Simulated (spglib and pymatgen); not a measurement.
**Cs$_{2}$MnF$_{4}$ in I4/mmm**

Space group I4/mmm (No. 139); a = b = 4.3328 Å, c = 14.6372 Å, α = β = γ = 90.00°

```
atom  site  symmetry       x       y       z
----  ----  --------  ------  ------  ------
Cs      4e       4mm  0.0000  0.0000  0.3515
Mn      2a     4/mmm  0.0000  0.0000  0.0000
F       4e       4mm  0.0000  0.0000  0.1427
F       4c      mmm.  0.0000  0.5000  0.0000
```

All F atoms are moved by 0.15 Å along [111], the rest is kept.

Task: What space group results, and how do the sites split?

Result: Monoclinic, point group m (order 2, from 16), Pearson symbol mS14. Sites in one of the equivalent settings:

Space group Cm (No. 8); a = 6.128 Å, b = 6.128 Å, c = 7.934 Å, α = 90.00°, β = 112.72°, γ = 90.00°

```
atom  site  symmetry       x       y       z
----  ----  --------  ------  ------  ------
Cs      2a         m  0.3515  0.0000  0.7030
Cs      2a         m  0.1485  0.5000  0.2970
Mn      2a         m  0.0000  0.0000  0.0000
F       2a         m  0.1427  0.0000  0.3043
F       2a         m  0.3573  0.5000  0.7335
F       4b         1  0.2500  0.2500  0.0189
```

Coordinates from mp-1206528 of the Materials Project (computed, not measured). Analysis: spglib and pymatgen, 0.01 Å.
